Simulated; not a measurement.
Space group P4/nmm, origin choice 1 (No. 129); a = 3.795 Å, b = 3.795 Å, c = 7.222 Å, α = 90.00°, β = 90.00°, γ = 90.00°

```
atom  site  symmetry       x       y       z
----  ----  --------  ------  ------  ------
Ta      2a      -4m2  0.0000  0.0000  0.0000
Ta      2c       4mm  0.5000  0.0000  0.3574
Ge      2c       4mm  0.0000  0.5000  0.2773
```

Question: How many optical modes are there at Γ, of which symmetry, and which show in IR and Raman spectra?

Answer: Point group 4/mmm, 6 atoms in the primitive cell, 18 modes. Γ = 2A1g + B1g + 3Eg + 3A2u + 3Eu. Acoustic: A2u + Eu. IR active: 2A2u + 2Eu. Raman active: 2A1g + B1g + 3Eg. Silent: none. (Labels as in phonopy's character tables, standard setting.)

The structure was relaxed: PBE, not spin-polarised, no dispersion term. These elements were put into this structure type; it need not be a real phase. Analysis: spglib and pymatgen, 0.01 Å.
